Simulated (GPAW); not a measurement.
**Does Fe1 on Ag4 001 carry moments in GPAW?**

Wanted: the moments of Fe1 on Ag4 001 and the energy gained by spin polarisation.

Method: PBE; plane waves with GPAW's PAW setups, scalar-relativistic, in GPAW 26.7.0.

### Step 1. The structure

The cell holds 5 atoms: 4 Ag and 1 Fe. Its edges and angles: a = 2.889 Å, b = 2.889 Å, c = 19.855 Å, α = 90.0°, β = 90.0°, γ = 90.0°. ideal sites on the substrate's mesh, layer spacings from atomic volumes, unrelaxed, 12 A of vacuum. Vacuum lies along c.

### Step 2. Order 1, typed as ferro +

Parallel moments need no larger cell; this start tests for a ferromagnetic state only.

Contents of order1.py:

```python
import json
import numpy as np
from ase import Atoms
from ase.parallel import paropen, parprint
from gpaw import GPAW

atoms = Atoms(['Ag', 'Ag', 'Ag', 'Ag', 'Fe'],
    cell=[[2.889238, 0.0, 0.0],
         [0.0, 2.889238, 0.0],
         [0.0, 0.0, 19.8555]],
    scaled_positions=[[0.0, 0.0, 0.302184],
         [0.5, 0.5, 0.405051],
         [0.0, 0.0, 0.507919],
         [0.5, 0.5, 0.610786],
         [0.0, 0.0, 0.697816]],
    pbc=True,
    magmoms=[0.0, 0.0, 0.0, 0.0, 2.6])
atoms.calc = GPAW(mode={'name': 'pw', 'ecut': 450},
    xc='PBE',
    kpts={'size': (18, 18, 1), 'gamma': True},
    occupations={'name': 'fermi-dirac', 'width': 0.05},
    convergence={'density': 1e-05, 'energy': 1e-05},
    maxiter=250,
    mixer={'name': 'pulay', 'beta': 0.03, 'nmaxold': 8, 'weight': 100},
    symmetry={'tolerance': 1e-4},
    txt='order1.txt')
e = atoms.get_potential_energy(force_consistent=True)
res = {'free_energy': e, 'energy_sigma0': atoms.get_potential_energy(), 'fermi_energy': atoms.calc.get_fermi_level()}
res['moments'] = atoms.get_magnetic_moments().tolist()
res['total'] = atoms.get_magnetic_moment()
parprint('site moments (muB):', np.round(res['moments'], 3))
parprint(f"total moment: {res['total']:.3f} muB")
parprint(f'free energy: {e:.6f} eV')
atoms.calc.write('order1.gpw')
with paropen('results.json', 'w') as f:
    json.dump(res, f)
```

Started as:

```console
$ OMP_NUM_THREADS=1 mpirun -n 4 gpaw python order1.py > order1.log
```

Numbers of over 12 decimals in the logs are rounded to 6 here.

Output:

```text
site moments (muB): [ 0.    -0.    -0.007  0.016  2.957]
total moment: 3.065 muB
free energy: -18.078783 eV

--- order1.txt ---
Input parameters:
  mode=PW(ecut=450),
  convergence={'density': 1e-05, 'energy': 1e-05},
  kpts=MonkhorstPack(size=(18, 18, 1), gamma=True),
  maxiter=250,
  mixer=Pulay(name='pulay', nmaxold=8, beta=0.03, weight=100, sigma=0.015, g_ss=None),
  occupations=Occupations(name='fermi-dirac', width=0.05),
  symmetry=Symmetry(tolerance=0.0001),
  xc=XC(name='PBE')

Diagonalizing LCAO Hamiltonian
Converting LCAO to pw mode
   .------.
  /|      |
 * |      |
 | |      |
 | |      |
 | |      |
 | |      |
 | |      |
 | |      |
 Fe|      |
 | | Ag   |
 | |      |
 | |      |
 | |      |
 Ag|      |
 | | Ag   |
 | |      |
 | |      |
 | |      |
 Ag|      |
 | |      |
 | |      |
 | |      |
 | |      |
 | .------.
 |/      /
 *------*

Atoms  # Å, Bohr magnetons
|   | symbol |        x |        y |         z |    initial magnetic moments |
|---|--------|----------|----------|-----------|-----------------------------|
| 0 |     Ag | 0.000000 | 0.000000 |  6.000014 | ( 0.0000,  0.0000,  0.0000) |
| 1 |     Ag | 1.444619 | 1.444619 |  8.042490 | ( 0.0000,  0.0000,  0.0000) |
| 2 |     Ag | 0.000000 | 0.000000 | 10.084986 | ( 0.0000,  0.0000,  0.0000) |
| 3 |     Ag | 1.444619 | 1.444619 | 12.127461 | ( 0.0000,  0.0000,  0.0000) |
| 4 |     Fe | 0.000000 | 0.000000 | 13.855486 | ( 0.0000,  0.0000,  2.6000) |

Unit cell  # Å
| periodic |        x |        y |         z |   lengths |    angles |
|----------|----------|----------|-----------|-----------|-----------|
|      yes | 2.889238 | 0.000000 |  0.000000 |  2.889238 | 90.000000 |
|      yes | 0.000000 | 2.889238 |  0.000000 |  2.889238 | 90.000000 |
|      yes | 0.000000 | 0.000000 | 19.855500 | 19.855500 | 90.000000 |

Number of symmetries: 8

BZ-sampling:
  Number of BZ points: 324
  Number of IBZ points: 55

  Monkhorst-Pack size: [18, 18, 1]
  Monkhorst-Pack shift: [0.027778, 0.027778, 0.0]

K-points  # in reciprocal-cell coordinates
|     |                                coordinates |     weight |
|-----|--------------------------------------------|------------|
|   0 | ( -0.00000000,  -0.00000000,   0.00000000) | 0.00308642 |
|   1 | (  0.05555556,  -0.00000000,   0.00000000) | 0.01234568 |
|   2 | (  0.05555556,   0.05555556,   0.00000000) | 0.01234568 |
|   3 | (  0.11111111,  -0.00000000,   0.00000000) | 0.01234568 |
|   4 | (  0.11111111,   0.05555556,   0.00000000) | 0.02469136 |
|   5 | (  0.11111111,   0.11111111,   0.00000000) | 0.01234568 |
|   6 | (  0.16666667,  -0.00000000,   0.00000000) | 0.01234568 |
|   7 | (  0.16666667,   0.05555556,   0.00000000) | 0.02469136 |
|   8 | (  0.16666667,   0.11111111,   0.00000000) | 0.02469136 |
|   9 | (  0.16666667,   0.16666667,   0.00000000) | 0.01234568 |
| ... |                                            |            |
|  54 | (  0.50000000,   0.50000000,   0.00000000) | 0.00308642 |

Plane wave coefficients: 3624
Cutoff: 450.000000 eV

Spin-components: 2 (collinear spins)
Bands:           52
Projectors:      30
Spin-degeneracy: 1
Datatype:        complex128

Parallelization:
  kpt:    4
  domain: 1
  band:   1

Density:
  Valence electrons: 76.0
  Components: 2
  Grid points: [15 15 98]
  Charge: 0.0  # |e|

Potential:
  Grid points: [15 15 98]

species:
  Ag:
    name:    Silver
    Z:       47.0
    valence: 17
    core:    30
    charge:  0.0  # [|e|]
    compensation charges:
      type: gauss
      rc: 0.40  # [Å]
      lmax: 2
    cutoffs:
      filter: 2.35  # [Å]
      core: 2.19  # [Å]
    projectors
    | kind |    occ | energy [eV] | rcut [Å] |
    |------|--------|-------------|----------|
    |   5s |  1.000 |      -4.401 |    1.286 |
    |   4p |  6.000 |     -58.577 |    1.328 |
    |   5p |  0.000 |      -0.738 |    1.328 |
    |   4d | 10.000 |      -7.446 |    1.180 |
    |    s |        |      22.811 |    1.286 |
    |    d |        |      19.766 |    1.180 |

    Using partial waves for Ag as LCAO basis

  Fe:
    name:    Iron
    Z:       26.0
    valence: 8
    core:    18
    charge:  0.0  # [|e|]
    compensation charges:
      type: gauss
      rc: 0.33  # [Å]
      lmax: 2
    cutoffs:
      filter: 2.06  # [Å]
      core: 2.67  # [Å]
    projectors
    | kind |    occ | energy [eV] | rcut [Å] |
    |------|--------|-------------|----------|
    |   4s |  2.000 |      -5.291 |    1.164 |
    |   4p |  0.000 |      -1.326 |    1.058 |
    |   3d |  6.000 |      -7.505 |    1.058 |
    |    s |        |      21.920 |    1.164 |
    |    p |        |      25.885 |    1.058 |
    |    d |        |      19.706 |    1.058 |

    Using partial waves for Fe as LCAO basis

Reference energy: -613010.760015  # eV

eigensolver:
  PPCG
  Converge bands: occupied
  niter=2

density mixing:
  Pulay-Mixer
  Linear mixing parameters: 0.03
  Old densities: 8
  Fourier metric: weight=100, sigma=0.015

occupation numbers:
  Fermi-Dirac:
    width: 0.0500  # eV

poisson solver:
  ecut: 3600.000000  # eV

xc functional:
  name: PBE with 2 nearest neighbor stencil

convergence criteria:
- Maximum integral of absolute [dens]ity change: 1e-05 electrons / valence electron
- Maximum [total energy] change in last 3 cyles: 1e-05 eV / valence electron
- Maximum integral of absolute [eigenst]ate change: 4e-08 eV^2 / valence electron
maximum number of iterations: 250

SCF iterations
|iter     |      energy | eigst |  dens |  magmom |
|---------|-------------|-------|-------|---------|
|iter:   1|       0s |  -23.262415 | -0.23 |       |  +2.6027|
|iter:   2|       7s |  -20.390803 | -1.43 | -0.92 |  +2.5408|
|iter:   3|      13s |  -18.979433 | -2.33 | -1.09 |  +2.5686|
|iter:   4|      20s |  -18.510956 | -2.49 | -1.25 |  +2.5944|
|iter:   5|      26s |  -18.156576 | -2.26 | -1.34 |  +2.6366|
|iter:   6|      33s |  -18.049642 | -2.26 | -1.48 |  +2.7177|
|iter:   7|      39s |  -18.038260 | -2.68 | -1.66 |  +2.7366|
|iter:   8|      46s |  -18.016773 | -2.99 | -1.72 |  +2.7974|
|iter:   9|      53s |  -18.025129 | -4.03 | -1.88 |  +2.8112|
|iter:  10|      59s |  -18.048803 | -3.25 | -1.87 |  +2.9340|
[... 20 iterations left out ...]
|iter:  31|     187s |  -18.064378c| -7.64c| -4.31 |  +3.0671|
|iter:  32|     190s |  -18.064379c| -8.19c| -4.46 |  +3.0670|
|iter:  33|     193s |  -18.064380c| -8.33c| -4.48 |  +3.0669|
|iter:  34|     196s |  -18.064382c| -8.01c| -4.53 |  +3.0666|
|iter:  35|     199s |  -18.064383c| -8.07c| -4.63 |  +3.0663|
|iter:  36|     202s |  -18.064384c| -8.24c| -4.72 |  +3.0661|
|iter:  37|     205s |  -18.064385c| -8.22c| -4.80 |  +3.0659|
|iter:  38|     208s |  -18.064386c| -8.68c| -4.88 |  +3.0658|
|iter:  39|     211s |  -18.064386c| -8.27c| -4.94 |  +3.0655|
|iter:  40|     214s |  -18.064386c| -8.55c| -5.10c|  +3.0654|

Converged in 40 steps
Energy contributions relative to reference atoms: (reference = -613010.760015)

Energy contributions:
  Kinetic:           6.057083
  Coulomb:          -9.137753
  Zero:              0.809444
  External:          0.000000
  Xc:              -15.778764
  Entropy:          -0.028794
  Spinorbit:         0.000000
  ----------------------------
  Free energy:     -18.078783
  Extrapolated:    -18.064386

dipole moment: (-24.993199, -24.993199, 0.008241)  # |e|*Ang

Total magnetic moment: (0.000000, 0.000000, 3.065425)

Local magnetic moments
|        x |        y |         z |
|----------|----------|-----------|
| 0.000000 | 0.000000 |  0.000376 |  # Ag   0
| 0.000000 | 0.000000 | -0.000021 |  # Ag   1
| 0.000000 | 0.000000 | -0.006905 |  # Ag   2
| 0.000000 | 0.000000 |  0.016383 |  # Ag   3
| 0.000000 | 0.000000 |  2.956872 |  # Fe   4

Fermi level: 2.089
Eigenvalues  # (at kpt = [-0.000, -0.000, 0.000])
| band index |      eig [eV] | occ [0-1] |      eig [eV] | occ [0-1] |
|------------|---------------|-----------|---------------|-----------|
|          0 |       -53.739 |     1.000 |       -53.691 |     1.000 |
|        ... |               |           |               |           |
|         31 |        -1.139 |     1.000 |        -1.134 |     1.000 |
|         32 |        -0.896 |     1.000 |        -0.896 |     1.000 |
|         33 |        -0.882 |     1.000 |        -0.865 |     1.000 |
|         34 |        -0.882 |     1.000 |        -0.865 |     1.000 |
|         35 |        -0.808 |     1.000 |         0.127 |     1.000 |
|         36 |        -0.694 |     1.000 |         1.293 |     1.000 |
|         37 |         0.053 |     1.000 |         2.354 |     0.005 |
|         38 |         0.053 |     1.000 |         2.407 |     0.002 |
|         39 |         0.206 |     1.000 |         2.822 |     0.000 |
|         40 |         0.296 |     1.000 |         2.822 |     0.000 |
|         41 |         2.298 |     0.015 |         3.615 |     0.000 |
|         42 |         3.583 |     0.000 |         3.817 |     0.000 |
|         43 |         5.952 |     0.000 |         5.985 |     0.000 |
|         44 |         6.930 |     0.000 |         6.985 |     0.000 |
|         45 |         8.383 |     0.000 |         8.486 |     0.000 |
|         46 |        10.934 |     0.000 |        11.018 |     0.000 |
|        ... |               |           |               |           |
|         51 |        14.383 |     0.000 |        14.819 |     0.000 |

No gap
No difference between direct/indirect transitions
```

The job ended after 3.8 min (4 MPI ranks of Arm Neoverse V2, shared host; peak memory 1.2 GiB; 15 min of CPU time).

Spin moment in the augmentation sphere by atom:

```csv
atom,spin moment in the augmentation sphere (μB)
Ag1,0.00
Ag2,0.00
Ag3,-0.01
Ag4,0.02
Fe5,2.96
```

This step gave:

| Item | Value |
| --- | --- |
| magnetization | 3.065 μB |
| final state | ferromagnetic |

After 40 cycles the largest moment stands at 2.96 μB.

### Step 3. Start 2: no spin polarisation

A run without seeds gives the energy of the state without moments.

nospin.py is the script of step 2 with these lines changed:

```diff
@@ -15,4 +15,3 @@
          [0.0, 0.0, 0.697816]],
-    pbc=True,
-    magmoms=[0.0, 0.0, 0.0, 0.0, 2.6])
+    pbc=True)
 atoms.calc = GPAW(mode={'name': 'pw', 'ecut': 450},
@@ -25,11 +24,7 @@
     symmetry={'tolerance': 1e-4},
-    txt='order1.txt')
+    txt='nospin.txt')
 e = atoms.get_potential_energy(force_consistent=True)
 res = {'free_energy': e, 'energy_sigma0': atoms.get_potential_energy(), 'fermi_energy': atoms.calc.get_fermi_level()}
-res['moments'] = atoms.get_magnetic_moments().tolist()
-res['total'] = atoms.get_magnetic_moment()
-parprint('site moments (muB):', np.round(res['moments'], 3))
-parprint(f"total moment: {res['total']:.3f} muB")
 parprint(f'free energy: {e:.6f} eV')
-atoms.calc.write('order1.gpw')
+atoms.calc.write('nospin.gpw')
 with paropen('results.json', 'w') as f:
```

Started as:

```console
$ OMP_NUM_THREADS=1 mpirun -n 4 gpaw python nospin.py > nospin.log
```

Output:

```text
free energy: -16.813443 eV

--- nospin.txt ---
Input parameters:
  mode=PW(ecut=450),
  convergence={'density': 1e-05, 'energy': 1e-05},
  kpts=MonkhorstPack(size=(18, 18, 1), gamma=True),
  maxiter=250,
  mixer=Pulay(name='pulay', nmaxold=8, beta=0.03, weight=100, sigma=0.015, g_ss=None),
  occupations=Occupations(name='fermi-dirac', width=0.05),
  symmetry=Symmetry(tolerance=0.0001),
  xc=XC(name='PBE')

Diagonalizing LCAO Hamiltonian
Converting LCAO to pw mode
   .------.
  /|      |
 * |      |
 | |      |
 | |      |
 | |      |
 | |      |
 | |      |
 | |      |
 Fe|      |
 | | Ag   |
 | |      |
 | |      |
 | |      |
 Ag|      |
 | | Ag   |
 | |      |
 | |      |
 | |      |
 Ag|      |
 | |      |
 | |      |
 | |      |
 | |      |
 | .------.
 |/      /
 *------*

Atoms  # Å, Bohr magnetons
|   | symbol |        x |        y |         z |    initial magnetic moments |
|---|--------|----------|----------|-----------|-----------------------------|
| 0 |     Ag | 0.000000 | 0.000000 |  6.000014 | ( 0.0000,  0.0000,  0.0000) |
| 1 |     Ag | 1.444619 | 1.444619 |  8.042490 | ( 0.0000,  0.0000,  0.0000) |
| 2 |     Ag | 0.000000 | 0.000000 | 10.084986 | ( 0.0000,  0.0000,  0.0000) |
| 3 |     Ag | 1.444619 | 1.444619 | 12.127461 | ( 0.0000,  0.0000,  0.0000) |
| 4 |     Fe | 0.000000 | 0.000000 | 13.855486 | ( 0.0000,  0.0000,  0.0000) |

Unit cell  # Å
| periodic |        x |        y |         z |   lengths |    angles |
|----------|----------|----------|-----------|-----------|-----------|
|      yes | 2.889238 | 0.000000 |  0.000000 |  2.889238 | 90.000000 |
|      yes | 0.000000 | 2.889238 |  0.000000 |  2.889238 | 90.000000 |
|      yes | 0.000000 | 0.000000 | 19.855500 | 19.855500 | 90.000000 |

Number of symmetries: 8

BZ-sampling:
  Number of BZ points: 324
  Number of IBZ points: 55

  Monkhorst-Pack size: [18, 18, 1]
  Monkhorst-Pack shift: [0.027778, 0.027778, 0.0]

Plane wave coefficients: 3624
Cutoff: 450.000000 eV

Spin-components: 1 (collinear spins)
Bands:           50
Projectors:      30
Spin-degeneracy: 2
Datatype:        complex128

Parallelization:
  kpt:    4
  domain: 1
  band:   1

Density:
  Valence electrons: 76.0
  Components: 1
  Grid points: [15 15 98]
  Charge: 0.0  # |e|

Potential:
  Grid points: [15 15 98]

[... setups left out ...]
Reference energy: -613010.760015  # eV

eigensolver:
  PPCG
  Converge bands: occupied
  niter=2

density mixing:
  Pulay-Mixer
  Linear mixing parameters: 0.03
  Old densities: 8
  Fourier metric: weight=100, sigma=0.015

occupation numbers:
  Fermi-Dirac:
    width: 0.0500  # eV

poisson solver:
  ecut: 3600.000000  # eV

xc functional:
  name: PBE with 2 nearest neighbor stencil

convergence criteria:
- Maximum integral of absolute [dens]ity change: 1e-05 electrons / valence electron
- Maximum [total energy] change in last 3 cyles: 1e-05 eV / valence electron
- Maximum integral of absolute [eigenst]ate change: 4e-08 eV^2 / valence electron
maximum number of iterations: 250

SCF iterations
|iter     |      energy | eigst |  dens |
|---------|-------------|-------|-------|
|iter:   1|       0s |  -24.682300 | -0.24 |       |
|iter:   2|       4s |  -19.875557 | -1.33 | -1.00 |
|iter:   3|       7s |  -17.983638 | -2.10 | -1.15 |
|iter:   4|      11s |  -17.421646 | -1.97 | -1.29 |
|iter:   5|      14s |  -17.169315 | -2.98 | -1.40 |
|iter:   6|      17s |  -16.867794 | -2.02 | -1.50 |
|iter:   7|      21s |  -16.843476 | -3.14 | -1.78 |
|iter:   8|      24s |  -16.788449 | -2.93 | -1.82 |
|iter:   9|      27s |  -16.784817 | -4.09 | -2.09 |
|iter:  10|      30s |  -16.774512 | -3.61 | -2.14 |
|iter:  11|      33s |  -16.773183 | -4.24 | -2.48 |
|iter:  12|      36s |  -16.772635 | -4.73 | -2.61 |
|iter:  13|      40s |  -16.772371 | -4.48 | -2.74 |
|iter:  14|      43s |  -16.772383c| -5.47 | -3.17 |
|iter:  15|      46s |  -16.772337c| -5.64 | -3.22 |
|iter:  16|      49s |  -16.772349c| -6.06 | -3.52 |
|iter:  17|      52s |  -16.772350c| -6.89 | -3.71 |
|iter:  18|      55s |  -16.772348c| -7.46c| -3.81 |
|iter:  19|      59s |  -16.772345c| -6.60 | -3.89 |
|iter:  20|      62s |  -16.772345c| -7.52c| -4.32 |
|iter:  21|      65s |  -16.772345c| -7.81c| -4.39 |
|iter:  22|      66s |  -16.772345c| -7.74c| -4.54 |
|iter:  23|      70s |  -16.772346c| -7.95c| -4.60 |
|iter:  24|      71s |  -16.772346c| -8.00c| -4.82 |
|iter:  25|      73s |  -16.772346c| -8.47c| -4.91 |
|iter:  26|      74s |  -16.772346c| -8.33c| -4.91 |
|iter:  27|      76s |  -16.772346c| -8.46c| -5.01c|

Converged in 27 steps
Energy contributions relative to reference atoms: (reference = -613010.760015)

Energy contributions:
  Kinetic:          -1.580675
  Coulomb:          -2.755544
  Zero:              0.816113
  External:          0.000000
  Xc:              -13.211144
  Entropy:          -0.082192
  Spinorbit:         0.000000
  ----------------------------
  Free energy:     -16.813443
  Extrapolated:    -16.772346

dipole moment: (-24.979704, -24.979704, -0.042365)  # |e|*Ang

Fermi level: 1.830
Eigenvalues  # (at kpt = [-0.000, -0.000, 0.000])
| band index |      eig [eV] | occ [0-2] |
|------------|---------------|-----------|
|          0 |       -53.773 |     2.000 |
|        ... |               |           |
|         30 |        -1.653 |     2.000 |
|         31 |        -1.340 |     2.000 |
|         32 |        -1.121 |     2.000 |
|         33 |        -1.081 |     2.000 |
|         34 |        -1.081 |     2.000 |
|         35 |        -0.035 |     2.000 |
|         36 |         0.502 |     2.000 |
|         37 |         1.464 |     1.999 |
|         38 |         1.926 |     0.256 |
|         39 |         1.926 |     0.256 |
|         40 |         2.133 |     0.005 |
|         41 |         2.314 |     0.000 |
|         42 |         3.734 |     0.000 |
|         43 |         6.016 |     0.000 |
|         44 |         7.017 |     0.000 |
|         45 |         8.470 |     0.000 |
|        ... |               |           |
|         49 |        13.003 |     0.000 |

No gap
No difference between direct/indirect transitions
```

Run time: 82 s. Hardware: 4 MPI ranks; peak memory 0.94 GiB.

This step gave:

- final state: non-magnetic (no spin polarisation)

It lies 1265 meV a seeded atom over the first start.

### Step 4. Energies of the orders

These are free energies at a smearing of 0.05 eV, so its entropy term is in the differences. They are divided by the number of seeded atoms, so that cells of unlike size compare.

Orders:

```csv
start,final state,typed order kept,energy over the lowest (meV a seeded atom),largest site moment (μB),net moment (μB a primitive cell),mesh matched,CPU time (s)
ferro +,ferromagnetic,yes,0,2.957,3.065,yes,901.3
no spin polarisation,non-magnetic,-,1265,0,0,yes,329.4
```

### Step 5. What came out

```yaml
lower_run: with moments
largest_site_moment: 2.96 μB
energy_gained_by_spin_polarisation: 1265 meV a seeded atom
```

The crystal holds moments, up to 2.96 μB, and gains 1265 meV a seeded atom by them. No antiferromagnetic order was tried, so the session says nothing on how the moments order.

[Logs and program files are shortened in this print: banners, set-up blocks, solver, clock and traceback lines can be left out without a mark of their own.]

[Logs are printed without paths, hosts, clocks, repeated set-up lines and the standing remarks that a program may print on its own settings, such as how far it seeks lower states.]

[Hosts, paths, dates, database ids (printed as entryN), source tags and the programs' standing remarks are cut or masked in the printed files.]

[Where a cell is said to come from a database of computed structures, the database is the Materials Project.]
